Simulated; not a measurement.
Input and output of a self-consistent single point for Mg3Sb2 (P-3m1, 5 atoms in the cell) (unnamed code).

Level of theory: PBE with spin-orbit coupling (plane waves, PAW; the unnamed code).

```
Mg3Sb2
1.0
    2.28000    -3.94908     0.00000
    2.28000     3.94908     0.00000
    0.00000     0.00000     7.23000
Mg Sb
3 2
Direct
  0.00000   0.00000   0.00000
  0.33333   0.66667   0.63400
  0.66667   0.33333   0.36600
  0.33333   0.66667   0.22800
  0.66667   0.33333   0.77200
```

Reference input (self-consistent single point, DFT, PBE, plane waves, default PAW files): kpoints.mp_grid.grid = 5 5 3; hamiltonian.xc = pbe; hamiltonian.pseudopotentials = {kind: paw} (the program's default PAW files); scf.occupations.method = fermi_dirac; scf.occupations.width = 0.02 eV. This run's input differs from it in these lines:

Input for the unnamed code:
```diff
@@ -16,2 +16,5 @@
   pseudopotentials: { kind: paw }
+magnetization:
+  noncollinear: true
+  spin_orbit: true
 scf:
```

Output, abridged:

```
SCF iter   1: F=—  HF=-18747.326577 eV  |F-HF|=—  |Δ(HF+E_count)|=         —  Δρ=2.92e-2  dr2=1.19e0  dr2_m=0.00e0 (ungated)  ethr=3.10e-3  |M|=0.00e0 ∫|m|=0.00e0 μB  |m|>n=0.0e0 m-floor=0.0e0 τ_xc=0.0e0  β_m=0.30  ⟨swp⟩=10.1  Hψ=2521  notcnv=0
all-band conjugate gradients solve this SCF's bands
preconditioner: auto → Resta (q_TF=auto, 2.398 Å⁻¹)
   [... lines left out ...]
SCF iter   8: F=—  HF=-18747.156921 eV  |F-HF|=—  |Δ(HF+E_count)|=   4.66e-6  Δρ=1.54e-5  dr2=4.27e-7  dr2_m=0.00e0 (ungated)  ethr=1.93e-8  |M|=0.00e0 ∫|m|=0.00e0 μB  |m|>n=0.0e0 m-floor=0.0e0 τ_xc=0.0e0  β_m=0.96  ⟨swp⟩=2.0  Hψ=489  notcnv=0  defer=70
SCF iter   9: F=-18747.156921 eV  HF=-18747.156921 eV  |F-HF|=5.82e-11  |Δ(HF+E_count)|=   2.27e-7  Δρ=3.96e-6  dr2=1.47e-8  dr2_m=0.00e0 (ungated)  ethr=1.67e-10  |M|=0.00e0 ∫|m|=0.00e0 μB  |m|>n=0.0e0 m-floor=0.0e0 τ_xc=0.0e0  ⟨swp⟩=12.8  Hψ=2113  notcnv=0
SCF 1 converged in 9 iterations: F = -18747.156921 eV  dr2 = 1.47e-8
Magnetization: |M| = 0.0000 μB,  M = (+0.0000, +0.0000, +0.0000) μB
Absolute magnetization: 0.0000 μB (∫|m|)
  site 0: m = (+0.0000, +0.0000, +0.0000) μB, |m| = 0.0000 μB  (R = 1.28 Å)
  site 1: m = (+0.0000, +0.0000, +0.0000) μB, |m| = 0.0000 μB  (R = 1.16 Å)
  site 2: m = (+0.0000, +0.0000, +0.0000) μB, |m| = 0.0000 μB  (R = 1.16 Å)
  site 3: m = (+0.0000, +0.0000, +0.0000) μB, |m| = 0.0000 μB  (R = 1.16 Å)
  site 4: m = (+0.0000, +0.0000, +0.0000) μB, |m| = 0.0000 μB  (R = 1.16 Å)
Free energy (F): -18747.156921 eV
Internal energy: -18747.155445 eV  (E = F + TS)
E sigma→0 (E₀):  -18747.156183 eV
Entropy (-TS):   -0.001476 eV (-0.295 meV/atom)
Fermi energy:    7.510145 eV
--- Forces (eV/Å), atoms counted from 1 ---
   [... lines left out ...]
  atom   5  Sb     0.00000000     0.00000000     0.13169110
--- Stress (GPa, compression-positive) ---
        1.299734       0.000000      -0.000000
       -0.000000       1.299734      -0.000000
       -0.000000      -0.000000       0.793205
  P = ⅓ Tr σ = 1.1309 GPa (11.309 kbar)
  The stress holds the Pulay correction. Without it, at fixed plane waves, as pw.x and ABINIT print it: P = 1.1153 GPa
```

The run converged in 9 iterations. Against the reference run the pressure hardly changes (1.11 to 1.13 GPa) and the largest force goes from 0.126 to 0.132 eV/Å.

The starting cell has typed, rounded lattice constants, without a prior relaxation at this level. The unnamed code's pressure includes its estimate of the finite-basis (Pulay) stress. The run gives no clean gap (levels at the Fermi energy touch, overlap or are partly filled at this smearing), which alone does not show that the compound is a metal.
